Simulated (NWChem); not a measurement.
Molecule: C₂H₄ClFSi; SMILES F/C(Cl)=C\[SiH3]

Results from NWChem. Structure relaxed at the PBE-D3(BJ)/def2-SVP level. Level r2SCAN/def2-SVP: energy and gradient on several grids; changes count from the extra-fine grid, which is no exact limit either.

| grid | size of the energy change (μHa) | largest change of a gradient component (μHa/bohr) | time, medium = 1 (rough) |
|---|---|---|---|
| xcoarse | 10000 | 4000 | about 1 |
| coarse | 400 | 500 | about 1 |
| medium | 50 | 60 | about 1 |
| fine | 10 | 30 | about 1 |
| xfine | < 10 | < 30 | 2 |
